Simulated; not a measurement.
**7Li NMR of paramagnetic Li2MnP2HO8**

Wanted: contact shifts and dipolar anisotropies of 7Li, 31P and 1H in paramagnetic Li2MnP2HO8 at 340 K.

Program: an electronic-structure code. Level of theory: DFT, r2SCAN, plane-wave PAW, default files (PAW set soft_2), collinear spin, scalar-relativistic. Results are calculated unless marked as measured.

## Step 1: Set-up

It takes space group P2_1 (No. 4, monoclinic). The conventional cell has a = 4.772 Å, b = 8.326 Å, c = 7.618 Å, α = 90.00°, β = 104.42°, γ = 90.00°. Nearest to Mn lie 6 O at 1.90 to 2.33 Å. Nearest to P lie 4 O at 1.51 to 1.58 Å. Nearest to P lie 4 O at 1.52 to 1.56 Å. Nearest to O lie 1 P at 1.56 Å and 1 Mn at 1.90 Å and 1 Li at 2.02 Å. Nearest to O lie 1 P at 1.51 Å and 1 Li at 1.99 Å and 1 Mn at 2.33 Å. Nearest to O lie 1 P at 1.54 Å and 1 Mn at 1.97 Å and 1 Li at 2.07 Å. Farther neighbours and most contacts between anions are not listed.

The cell is a computed entry of the Materials Project; it need not be the form that is stable at ambient conditions. The atoms were relaxed beforehand at this level of theory at fixed cell, with all moments parallel.

## Step 2: Saturated spin state

The hyperfine field is read from the state with all Mn moments parallel, which stands for the saturated paramagnet.

The input, input.yaml:

```yaml
crystal:
  lattice:
    - [4.77164, 0.0, 0.0]
    - [0.0, 8.326318, 0.0]
    - [-1.897298, 0.0, 7.377592]
  atoms:
    - { symbol: Mn, position: [0.754006235, 0.4986989841, 0.2442752409], spin: 4.0 }
    - { symbol: Mn, position: [0.245993765, -0.0013010159, 0.7557247591], spin: 4.0 }
    - { symbol: P, position: [0.3774066127, 0.358021035, 0.5021955086] }
    - { symbol: P, position: [0.6225933873, 0.858021035, 0.4978044914] }
    - { symbol: P, position: [0.8725733662, 0.1391604657, 0.0110055597] }
    - { symbol: P, position: [0.1274266338, 0.6391604657, 0.9889944403] }
    - { symbol: O, position: [0.3731311573, 0.5280942027, 0.0970660282] }
    - { symbol: O, position: [0.2627988877, 0.1973810725, 0.5440113874] }
    - { symbol: O, position: [0.3871555664, 0.8413226448, 0.6038897956] }
    - { symbol: O, position: [0.5043638384, 0.4461922004, 0.6886611475] }
    - { symbol: O, position: [0.6268688427, 0.0280942027, 0.9029339718] }
    - { symbol: O, position: [0.7580631269, 0.3039364134, 0.0436451844] }
    - { symbol: O, position: [0.4956361616, 0.9461922004, 0.3113388525] }
    - { symbol: O, position: [0.6128444336, 0.3413226448, 0.3961102044] }
    - { symbol: O, position: [0.8958332059, 0.6575562539, 0.1013965125] }
    - { symbol: O, position: [-0.0067892679, 0.0505511489, 0.1901938525] }
    - { symbol: O, position: [0.7372011123, 0.6973810725, 0.4559886126] }
    - { symbol: O, position: [0.8653130377, 0.9730533233, 0.5954104558] }
    - { symbol: O, position: [1.0067892679, 0.5505511489, 0.8098061475] }
    - { symbol: O, position: [0.1041667941, 0.1575562539, 0.8986034875] }
    - { symbol: O, position: [0.2419368731, 0.8039364134, 0.9563548156] }
    - { symbol: O, position: [0.1346869623, 0.4730533233, 0.4045895442] }
    - { symbol: Li, position: [0.3505148593, 0.35991534, 0.902952799] }
    - { symbol: Li, position: [0.6494851407, 0.85991534, 0.097047201] }
    - { symbol: Li, position: [0.8681398244, 0.138839398, 0.4009045839] }
    - { symbol: Li, position: [0.1318601756, 0.638839398, 0.5990954161] }
    - { symbol: H, position: [0.2841636572, 0.9873735172, 0.267745192] }
    - { symbol: H, position: [0.7158363428, 0.4873735172, 0.732254808] }
magnetization:
  spin_polarized: true
kpoints:
  mp_grid: { grid: [5, 3, 3] }
scf:
  lower_state_search: "off"
  occupations: { method: fermi_dirac, width: 0.02 }
hamiltonian:
  xc: r2scan
output:
  efg:
    contact_densities: true
    quadrupole_moments_barn: { Mn: 0.33, O: -0.02558, Li: -0.0401, H: 0.00285783 }
  forces: false
  write_density: true
  write_potential: true
  elf: true
  volumetric_format: npy
```

Started as:

```sh
$ dft run input.yaml --threads 4 --pin off --max-ram 16384MiB --backend cpu --events-out ev --progress --plain --runs-dir out
```

Numbers of over 12 decimals in the logs are rounded to 6 here.

Log:

```text
[a pick of lines, long numbers rounded; other set-up, energy and force rows are left out]
Functional definition: r2SCAN
Crystal: 28 atoms, lattice volume = 293.113 Å³
Basis set: ecut = 500 eV, 7445 PW (Γ), exchange–correlation on 144×256×240 points (64 copies of the dense FFT grid, shifted against one another)
Symmetry: 2 space group operations
Magnetic group: BNS 4.7 (UNI 14), of the structure as read, at distance tolerance 6.6e-5 Å
k-points: 16 of 45 (time reversal used)
Functional: x = r2scan, c = r2scan; τ floored in thin density (d = 2e-4 eV/Å³)
SCF iter   1: F=-20349.852190 eV  HF=-20848.051394 eV  |F-HF|=4.98e2  |Δ(HF+E_count)|=         —  Δρ=2.67e-1 (↑1.09e-1 ↓2.67e-1)  dr2=5.34e2  dr2_τ=1.54e0  dr2_m=1.96e1  M=2.004 μB ∫|m|=3.016 μB  β_m=0.30  ethr=3.10e-3  ⟨swp⟩=6.8  Hψ=16431  notcnv=0  defer=195
preconditioner: auto → Kerker (q_TF=auto, 2.466 Å⁻¹)  [metal: Δε(μ)=0.006 eV  Ē_g=17.069 eV  σ=0.020 eV  W_gap=0.08  n_scr=72 (ndim 8)  ℏωp=25.3 eV  f_vac=0.013  D(μ)=19.79/eV (n_scr^D=218)]
SCF iter   2: F=-20789.837833 eV  HF=-20823.495166 eV  |F-HF|=3.37e1  |Δ(HF+E_count)|=    2.46e1  Δρ=7.75e-2 (↑7.75e-2 ↓7.18e-2)  dr2=4.65e1  dr2_τ=1.51e0  dr2_m=9.89e-1  M=8.000 μB ∫|m|=8.227 μB  β_m=0.30  ethr=3.10e-3  ⟨swp⟩=5.3  Hψ=10435  notcnv=0  defer=700  κ⁻¹=1.0e0(r=1)
preconditioner: auto → Resta (q_TF=auto, 2.466 Å⁻¹)  ε∞=3.0  [insulator: Δε(μ)=1.087 eV  Ē_g=17.732 eV  σ=0.020 eV  W_gap=1.00  n_scr=72 (ndim 8)  ℏωp=25.3 eV  f_vac=0.008  D(μ)=0.00/eV (n_scr^D=0)  ε∞_Penn≈3.0]
SCF iter   3: F=-20809.160930 eV  HF=-20817.020842 eV  |F-HF|=7.86e0  |Δ(HF+E_count)|=    6.47e0  Δρ=4.40e-2 (↑4.05e-2 ↓4.40e-2)  dr2=1.45e1  dr2_τ=2.71e-1  dr2_m=5.76e-1  M=8.000 μB ∫|m|=8.268 μB  β_m=1.20  ethr=3.10e-3  ⟨swp⟩=3.8  Hψ=7270  notcnv=0  defer=774
SCF iter   4: F=-20815.527903 eV  HF=-20815.298519 eV  |F-HF|=2.29e-1  |Δ(HF+E_count)|=    1.72e0  Δρ=2.08e-2 (↑1.84e-2 ↓2.08e-2)  dr2=3.50e0  dr2_τ=8.04e-2  dr2_m=3.06e-2  M=8.000 μB ∫|m|=8.389 μB  β_m=1.20  ethr=3.10e-3  ⟨swp⟩=2.9  Hψ=7246  notcnv=0  defer=780  κ⁻¹=1.0e0(r=1)
SCF iter   5: F=-20816.361575 eV  HF=-20816.120196 eV  |F-HF|=2.41e-1  |Δ(HF+E_count)|=   8.22e-1  Δρ=1.16e-2 (↑1.16e-2 ↓1.14e-2)  dr2=1.12e0  dr2_τ=1.73e-2  dr2_m=4.88e-3  M=8.000 μB ∫|m|=8.436 μB  β_m=1.20  ethr=2.19e-3  ⟨swp⟩=3.2  Hψ=6454  notcnv=0  defer=788  κ⁻¹=5.9e-2(r=2)
SCF iter   6: F=-20816.554954 eV  HF=-20816.464861 eV  |F-HF|=9.01e-2  |Δ(HF+E_count)|=   3.45e-1  Δρ=7.23e-3 (↑7.23e-3 ↓6.00e-3)  dr2=3.42e-1  dr2_τ=5.05e-3  dr2_m=6.93e-3  M=8.000 μB ∫|m|=8.416 μB  β_m=1.20  ethr=6.98e-4  ⟨swp⟩=3.4  Hψ=6041  notcnv=0  defer=788  κ⁻¹=2.9e-2(r=3)
SCF iter   7: F=-20816.596933 eV  HF=-20816.593107 eV  |F-HF|=3.83e-3  |Δ(HF+E_count)|=   1.28e-1  Δρ=3.08e-3 (↑2.90e-3 ↓3.08e-3)  dr2=8.22e-2  dr2_τ=1.34e-3  dr2_m=4.66e-4  M=8.000 μB ∫|m|=8.403 μB  β_m=1.20  ethr=2.14e-4  ⟨swp⟩=2.9  Hψ=5938  notcnv=0  defer=787  κ⁻¹=6.8e-3(r=4)
SCF iter   8: F=-20816.603982 eV  HF=-20816.603492 eV  |F-HF|=4.91e-4  |Δ(HF+E_count)|=   1.04e-2  Δρ=1.09e-3 (↑1.09e-3 ↓1.06e-3)  dr2=1.37e-2  dr2_τ=2.12e-4  dr2_m=2.12e-4  M=8.000 μB ∫|m|=8.395 μB  β_m=1.20  ethr=5.13e-5  ⟨swp⟩=3.3  Hψ=5620  notcnv=0  defer=787  κ⁻¹=1.6e-3(r=5)
SCF iter   9: F=-20816.605844 eV  HF=-20816.603328 eV  |F-HF|=2.52e-3  |Δ(HF+E_count)|=   1.63e-4  Δρ=6.68e-4 (↑6.55e-4 ↓6.68e-4)  dr2=4.03e-3  dr2_τ=7.12e-5  dr2_m=5.63e-6  M=8.000 μB ∫|m|=8.395 μB  β_m=1.20  ethr=8.55e-6  ⟨swp⟩=2.6  Hψ=5282  notcnv=0  defer=787  κ⁻¹=1.7e-4(r=6)
SCF iter  10: F=-20816.606627 eV  HF=-20816.605919 eV  |F-HF|=7.09e-4  |Δ(HF+E_count)|=   2.59e-3  Δρ=3.64e-4 (↑3.64e-4 ↓3.31e-4)  dr2=9.55e-4  dr2_τ=1.84e-5  dr2_m=4.58e-6  M=8.000 μB ∫|m|=8.398 μB  β_m=1.20  ethr=2.52e-6  ⟨swp⟩=2.1  Hψ=5725  notcnv=0  defer=787  κ⁻¹=2.4e-5(r=7)
SCF iter  11: F=-20816.606758 eV  HF=-20816.606743 eV  |F-HF|=1.53e-5  |Δ(HF+E_count)|=   8.24e-4  Δρ=1.59e-4 (↑1.59e-4 ↓1.35e-4)  dr2=2.34e-4  dr2_τ=3.89e-6  dr2_m=2.44e-6  M=8.000 μB ∫|m|=8.397 μB  β_m=1.20  ethr=5.97e-7  ⟨swp⟩=2.3  Hψ=5701  notcnv=0  defer=787  κ⁻¹=9.2e-6(r=8)
SCF iter  12: F=-20816.606813 eV  HF=-20816.606813 eV  |F-HF|=1.44e-7  |Δ(HF+E_count)|=   7.04e-5  Δρ=5.01e-5 (↑4.92e-5 ↓5.01e-5)  dr2=1.93e-5  dr2_τ=5.20e-7  dr2_m=3.03e-7  M=8.000 μB ∫|m|=8.397 μB  β_m=1.20  ethr=1.46e-7  ⟨swp⟩=2.4  Hψ=5359  notcnv=0  defer=787  κ⁻¹=6.2e-6(r=8)
SCF iter  13: F=-20816.606987 eV  HF=-20816.606977 eV  |F-HF|=9.62e-6  |Δ(HF+E_count)|=   1.64e-4  Δρ=3.09e-5 (↑3.09e-5 ↓3.04e-5)  dr2=6.03e-6  dr2_τ=1.66e-7  dr2_m=2.67e-8  M=8.000 μB ∫|m|=8.397 μB  β_m=1.20  ethr=1.21e-8  ⟨swp⟩=2.2  Hψ=5821  notcnv=0  defer=787  κ⁻¹=4.6e-6(r=8)
SCF iter  14: F=-20816.606989 eV  HF=-20816.606987 eV  |F-HF|=2.03e-6  |Δ(HF+E_count)|=   9.91e-6  Δρ=1.79e-5 (↑1.79e-5 ↓1.33e-5)  dr2=2.27e-6  dr2_τ=3.17e-8  dr2_m=6.95e-8  M=8.000 μB ∫|m|=8.397 μB  β_m=1.20  ethr=3.77e-9  ⟨swp⟩=2.5  Hψ=5532  notcnv=0  defer=787  κ⁻¹=3.1e-6(r=8)
SCF iter  15: F=-20816.606990 eV  HF=-20816.606990 eV  |F-HF|=4.91e-8  |Δ(HF+E_count)|=   2.47e-6  Δρ=7.63e-6 (↑7.63e-6 ↓6.24e-6)  dr2=5.55e-7  dr2_τ=5.30e-9  dr2_m=5.32e-9  M=8.000 μB ∫|m|=8.397 μB  β_m=1.20  ethr=1.42e-9  ⟨swp⟩=2.0  Hψ=5283  notcnv=0  defer=787  κ⁻¹=4.5e-6(r=8)
[...]
atom  10  O  V_zz =   +11.476120   η = 0.6533   by run symmetry: allowed   C_q = -7.0982 MHz
            electrostatic potential = -619.298644 V   contact ρ = 2149.565974 e/Å³   contact ρ_s (e/Å³): all electrons +0.005389, valence +0.000405
  atom  11  O  V_zz =   +11.090924   η = 0.3313   by run symmetry: allowed   C_q = -6.8600 MHz
            electrostatic potential = -619.898334 V   contact ρ = 2150.226933 e/Å³   contact ρ_s (e/Å³): all electrons +0.111373, valence +0.158465
  atom  12  O  V_zz =    +9.197711   η = 0.2054   by run symmetry: allowed   C_q = -5.6890 MHz
            electrostatic potential = -620.485302 V   contact ρ = 2151.104675 e/Å³   contact ρ_s (e/Å³): all electrons +0.850969, valence +0.888442
  atom  13  O  V_zz =   +11.476120   η = 0.6533   by run symmetry: allowed   C_q = -7.0982 MHz
            electrostatic potential = -619.298644 V   contact ρ = 2149.565974 e/Å³   contact ρ_s (e/Å³): all electrons +0.005389, valence +0.000405
  atom  14  O  V_zz =    +9.909137   η = 0.5561   by run symmetry: allowed   C_q = -6.1290 MHz
            electrostatic potential = -619.562272 V   contact ρ = 2150.780455 e/Å³   contact ρ_s (e/Å³): all electrons +0.114213, valence +0.106469
  atom  15  O  V_zz =   +10.131550   η = 0.6571   by run symmetry: allowed   C_q = -6.2666 MHz
            electrostatic potential = -619.712829 V   contact ρ = 2150.751347 e/Å³   contact ρ_s (e/Å³): all electrons +0.123957, valence +0.116669
  atom  16  O  V_zz =    +8.883610   η = 0.1947   by run symmetry: allowed   C_q = -5.4947 MHz
            electrostatic potential = -620.494478 V   contact ρ = 2150.907592 e/Å³   contact ρ_s (e/Å³): all electrons +0.011395, valence +0.005679
  atom  17  O  V_zz =    +9.147281   η = 0.1187   by run symmetry: allowed   C_q = -5.6578 MHz
            electrostatic potential = -620.354756 V   contact ρ = 2151.216829 e/Å³   contact ρ_s (e/Å³): all electrons +0.738655, valence +0.759329
  atom  18  O  V_zz =   +10.807594   η = 0.3794   by run symmetry: allowed   C_q = -6.6847 MHz
            electrostatic potential = -619.728156 V   contact ρ = 2150.242608 e/Å³   contact ρ_s (e/Å³): all electrons +0.076254, valence +0.110302
  atom  19  O  V_zz =    +8.883610   η = 0.1947   by run symmetry: allowed   C_q = -5.4947 MHz
            electrostatic potential = -620.494478 V   contact ρ = 2150.907592 e/Å³   contact ρ_s (e/Å³): all electrons +0.011395, valence +0.005679
  atom  20  O  V_zz =   +10.131550   η = 0.6571   by run symmetry: allowed   C_q = -6.2666 MHz
            electrostatic potential = -619.712829 V   contact ρ = 2150.751347 e/Å³   contact ρ_s (e/Å³): all electrons +0.123957, valence +0.116669
  atom  21  O  V_zz =    +9.197711   η = 0.2054   by run symmetry: allowed   C_q = -5.6890 MHz
            electrostatic potential = -620.485302 V   contact ρ = 2151.104675 e/Å³   contact ρ_s (e/Å³): all electrons +0.850969, valence +0.888442
  atom  22  O  V_zz =   +10.807594   η = 0.3794   by run symmetry: allowed   C_q = -6.6847 MHz
            electrostatic potential = -619.728156 V   contact ρ = 2150.242608 e/Å³   contact ρ_s (e/Å³): all electrons +0.076254, valence +0.110302
  atom  23  Li V_zz =    +0.078588   η = 0.8774   by run symmetry: allowed   C_q = -0.0762 MHz
            electrostatic potential = -168.904788 V   contact ρ = 94.005523 e/Å³   contact ρ_s (e/Å³): all electrons +0.007412, valence +0.006980
  atom  24  Li V_zz =    +0.078588   η = 0.8774   by run symmetry: allowed   C_q = -0.0762 MHz
            electrostatic potential = -168.904788 V   contact ρ = 94.005523 e/Å³   contact ρ_s (e/Å³): all electrons +0.007412, valence +0.006980
  atom  25  Li V_zz =    +0.107121   η = 0.5645   by run symmetry: allowed   C_q = -0.1039 MHz
            electrostatic potential = -168.983007 V   contact ρ = 94.036987 e/Å³   contact ρ_s (e/Å³): all electrons +0.005093, valence +0.004774
  atom  26  Li V_zz =    +0.107121   η = 0.5645   by run symmetry: allowed   C_q = -0.1039 MHz
            electrostatic potential = -168.983007 V   contact ρ = 94.036987 e/Å³   contact ρ_s (e/Å³): all electrons +0.005093, valence +0.004774
  atom  27  H  V_zz =    +1.783845   η = 0.1545   by run symmetry: allowed   C_q = +0.1233 MHz
            electrostatic potential = -36.922898 V   contact ρ = 2.343578 e/Å³   contact ρ_s (e/Å³): all electrons +0.000855, valence +0.000870
  atom  28  H  V_zz =    +1.783845   η = 0.1545   by run symmetry: allowed   C_q = +0.1233 MHz
            electrostatic potential = -36.922898 V   contact ρ = 2.343578 e/Å³   contact ρ_s (e/Å³): all electrons +0.000855, valence +0.000870
--- Band table (eV; the first three rows and the last of 32) ---
  k-point 0 ↑: bands = ["-80.5340", "-80.5340", "-47.9860", "-47.9860", "-47.9785", "-47.9785", "-47.9405", "-47.9405", "-40.1908", "-40.1907", "-40.1390", "-40.1389", "-18.1207", "-17.9847", "-17.4888", "-17.4135", "-16.1031", "-16.0764", "-15.3988", "-15.3791", "-15.2419", "-15.1413", "-15.1259", "-15.0281", "-15.0100", "-14.8832", "-14.6794", "-14.6790", "-5.7600", "-5.4249", "-4.2286", "-4.0250", "-3.6192", "-3.3 [...]
  k-point 1 ↑: bands = ["-80.5340", "-80.5340", "-47.9860", "-47.9860", "-47.9785", "-47.9785", "-47.9405", "-47.9405", "-40.1908", "-40.1907", "-40.1390", "-40.1389", "-18.0913", "-17.9759", "-17.5477", "-17.4330", "-16.0521", "-16.0468", "-15.3964", "-15.3759", "-15.2529", "-15.1475", "-15.1164", "-15.0738", "-15.0008", "-14.8771", "-14.6948", "-14.6733", "-5.6065", "-5.3657", "-4.5508", "-4.3282", "-3.3417", "-3.2 [...]
  k-point 2 ↑: bands = ["-80.5340", "-80.5340", "-47.9860", "-47.9860", "-47.9785", "-47.9785", "-47.9405", "-47.9405", "-40.1907", "-40.1907", "-40.1390", "-40.1389", "-18.0885", "-18.0207", "-17.4704", "-17.4327", "-16.0969", "-16.0835", "-15.3915", "-15.3823", "-15.1932", "-15.1351", "-15.1288", "-15.0721", "-14.9811", "-14.9168", "-14.6810", "-14.6803", "-5.6724", "-5.5042", "-4.1977", "-4.0968", "-3.5620", "-3.4 [...]
  k-point 15 ↓: bands = ["-75.1278", "-75.1278", "-42.9749", "-42.9749", "-42.9526", "-42.9526", "-41.8172", "-41.8172", "-40.1894", "-40.1894", "-40.1380", "-40.1380", "-17.9712", "-17.9305", "-17.3736", "-17.3496", "-16.0077", "-15.9751", "-15.5788", "-15.5668", "-15.2443", "-15.2413", "-15.0513", "-15.0337", "-14.8919", "-14.8610", "-14.6994", "-14.6602", "-5.4020", "-5.3698", "-4.2288", "-4.0643", "-3.2718", "-3. [...]
[key lines of the parts left out:]
SCF converged after 17 iterations
Magnetization: 8.0000 μB (84.0000 up, 76.0000 down)
Free energy (F): -20816.606990 eV
Fermi energy:    5.096680 eV
```

Wall time 2.1 min (4 threads of Arm Neoverse V2, shared host); peak memory 2.2 GiB.

The cell holds 8.00 μB on 2 Mn, so S = 2.00. The contact field is B = (2μ₀/3) μB ρ_s, 7.769 T for 1 e/Å³, and A_iso = γB/(2πS) sums over all ions. The valence part leaves out the polarisation of the shells that the files keep in the core (H has none; for Li and Na most or all inner electrons count as valence):

```
 site  atom  atoms in cell                                         links to Mn  field (T)  valence part (T)  A_iso (MHz)
Li(1)    23              2   2 Mn through links of 91° (1) and 102 to 107° (2)     0.0576            0.0542        0.476
Li(2)    25              2   2 Mn through links of 91° (1) and 102 to 105° (2)     0.0396            0.0371        0.327
 P(1)     3              2         3 Mn through links of 130° (1) and 148° (2)       2.58              2.47         22.3
 P(2)     5              2  3 Mn through links of 129° (1) and 146 to 151° (2)       2.88              2.75         24.8
    H    27              2                no Mn linked through a nearest anion    0.00664           0.00676        0.141
 O(1)     7              2                            bonded to 1 Mn at 1.90 Å      0.865              1.23        -2.50
 O(2)     8              2                            bonded to 1 Mn at 2.33 Å       5.74              5.90        -16.6
 O(3)     9              2                            bonded to 1 Mn at 1.97 Å      0.887             0.827        -2.56
 O(4)    10              2                                  no Mn within 3.2 Å     0.0419           0.00315       -0.121
 O(5)    12              2                            bonded to 1 Mn at 2.23 Å       6.61              6.90        -19.1
 O(6)    15              2                            bonded to 1 Mn at 1.94 Å      0.963             0.906        -2.78
 O(7)    16              2                                  no Mn within 3.2 Å     0.0885            0.0441       -0.256
 O(8)    18              2                            bonded to 1 Mn at 1.93 Å      0.592             0.857        -1.71
```

Spin density in the bc plane at fractional x = 0.104, with atoms of P and O and Li within 0.2 Å of it.

Values in e/Å³, 11 rows by 16 columns, each cell a mean:
```
 0.00 -0.01  0.01 -0.02  0.00  0.00  0.00  0.00  0.00  0.00  0.00  0.00  0.00  0.01  0.00  0.00
 0.07 -0.01 -0.03  0.02  0.00  0.00  0.00  0.00  0.00  0.00  0.00  0.00  0.00  0.00  0.02  0.08
 0.56  0.14  0.01  0.00  0.00  0.00  0.00  0.00  0.00  0.00  0.00  0.00  0.00  0.01  0.09  0.37
 0.22  0.11  0.01  0.00  0.00  0.00  0.00  0.00  0.00  0.00  0.00  0.00  0.00  0.01  0.05  0.14
 0.02  0.01  0.00  0.00  0.00  0.00  0.00  0.00  0.00  0.00  0.00  0.00  0.00  0.00  0.00  0.01
 0.00  0.00  0.00  0.00  0.00  0.00  0.01  0.02  0.01  0.00  0.00  0.00  0.00  0.00  0.00  0.00
 0.00  0.00  0.00  0.00  0.00  0.00  0.00  0.00  0.02  0.00  0.00  0.00  0.00  0.00  0.00  0.00
 0.00  0.00  0.00  0.00  0.00  0.00  0.00 -0.01  0.00  0.00  0.00  0.00  0.00  0.00  0.00  0.00
 0.00  0.00  0.00  0.00  0.00  0.00  0.00  0.00  0.00  0.00  0.00  0.00  0.00  0.00  0.00  0.00
 0.00  0.00  0.00  0.00  0.00  0.00  0.00  0.00  0.00  0.00  0.01  0.00  0.00  0.00  0.00  0.00
 0.00  0.00  0.00  0.00  0.00  0.00  0.00  0.00  0.00  0.00  0.00  0.01  0.00  0.00  0.00  0.00
```
Columns run along b (8.3 Å), rows up along c (7.6 Å). Atoms in or near the plane, at fractional coordinates: P at (0.64, 0.99), O at (0.16, 0.90), O at (0.47, 0.40), Li at (0.64, 0.60).

(Part 1 of 2 ends here.)

[Logs are printed without paths, hosts, clocks, repeated set-up lines and the standing remarks that a program may print on its own settings, such as how far it seeks lower states.]

[Hosts, paths, dates, database ids (printed as entryN), source tags and the programs' standing remarks are cut or masked in the printed files.]
